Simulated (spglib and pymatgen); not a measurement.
Zr$_{6}$Ga$_{16}$Os$_{7}$: one structure

A powder of Zr$_{6}$Ga$_{16}$Os$_{7}$ is cubic.

Simulated powder pattern, Cu Kα1, λ = 1.54056 Å (kinematic, ideal powder, no thermal factors, no anomalous dispersion; the 18 strongest lines at most, above 1 %, up to 2θ = 90°):

```tsv
2θ (°)	I/Imax (%)
12.29	5.7
20.14	6.2
23.66	4.4
24.73	20
28.63	11
35.26	8.7
37.47	11
40.94	100
42.90	6.3
48.42	17
56.70	6.4
59.28	13
65.22	5.4
67.14	7.2
68.55	4.6
74.56	23
79.95	7.4
88.76	7.1
```

Assign Miller indices and find the cell.

Centring F, a = 12.4602 Å, b = 12.4602 Å, c = 12.4602 Å, α = 90.00°, β = 90.00°, γ = 90.00°. Lines: 12.29° (111), 20.14° (220), 23.66° (311), 24.73° (222), 28.63° (400), 35.26° (422), 37.47° (333)+(511), 40.94° (440), 42.90° (531), 48.42° (622), 56.70° (731)+(553), 59.28° (800), 65.22° (662), 67.14° (840), 68.55° (753)+(911), 74.56° (844), 79.95° (10 2 2)+(666), 88.76° (880). The structure behind the pattern has space group Fm-3m (No. 225); the lines alone need not fix it.

The structure is the DFT-relaxed one (GGA, GGA+U or r2SCAN) of Materials Project entry mp-1194111. Analysis: spglib and pymatgen, 0.01 Å.
